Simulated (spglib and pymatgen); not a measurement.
```cif
data_Ba6O18Sr3Te3
_chemical_formula_sum 'Ba6 Sr3 Te3 O18'
_space_group_name_H-M_alt 'R-3 :H'
_space_group_IT_number 148
_space_group_name_Hall '-R 3'
_cell_length_a 6.18894
_cell_length_b 6.18894
_cell_length_c 14.89983
_cell_angle_alpha 90.000
_cell_angle_beta 90.000
_cell_angle_gamma 120.000
loop_
_atom_site_label
_atom_site_type_symbol
_atom_site_symmetry_multiplicity
_atom_site_Wyckoff_symbol
_atom_site_fract_x
_atom_site_fract_y
_atom_site_fract_z
_atom_site_occupancy
Ba1 Ba 6 c 0.00000 0.00000 0.25206 1
Sr1 Sr 3 a 0.00000 0.00000 0.00000 1
Te1 Te 3 b 0.00000 0.00000 0.50000 1
O1 O 18 f 0.13558 0.37326 0.09076 1
```

Question: With the formal charges Ba +2, Sr +2, Te +6, O -2, give the electrostatic site potentials and the Ewald energy per formula unit.

Answer: Ewald energy -377.23 eV per Ba2SrTeO6 (-36397 kJ/mol). Potentials: Ba (6c) -18.14 V, Sr (3a) -23.24 V, Te (3b) -59.51 V, O (18f) 23.20 V (zero of potential: the cell average). This is the point-charge term alone, without repulsion, polarisation or covalency.

Coordinates from mp-13356 of the Materials Project (computed, not measured). (spglib and pymatgen; tolerance 0.01 Å.)
